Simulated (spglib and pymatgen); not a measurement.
Space group I4/mmm (No. 139); a = 3.735 Å, b = 3.735 Å, c = 9.111 Å, α = 90.00°, β = 90.00°, γ = 90.00°

```tsv
atom	site	symmetry	x	y	z
Li	2a	4/mmm	0.0000	0.0000	0.0000
Ni	4d	-4m2	0.0000	0.5000	0.2500
P	4e	4mm	0.0000	0.0000	0.3817
```

Question: List all atoms of the conventional cell.

Answer: 10 atoms, in fractional coordinates:

```csv
atom,x,y,z
Li,0.0000,0.0000,0.0000
Li,0.5000,0.5000,0.5000
Ni,0.0000,0.5000,0.2500
Ni,0.0000,0.5000,0.7500
Ni,0.5000,0.0000,0.2500
Ni,0.5000,0.0000,0.7500
P,0.0000,0.0000,0.3817
P,0.0000,0.0000,0.6183
P,0.5000,0.5000,0.1183
P,0.5000,0.5000,0.8817
```

Coordinates from mp-8310 of the Materials Project (computed, not measured). Worked out with spglib and pymatgen to 0.01 Å.
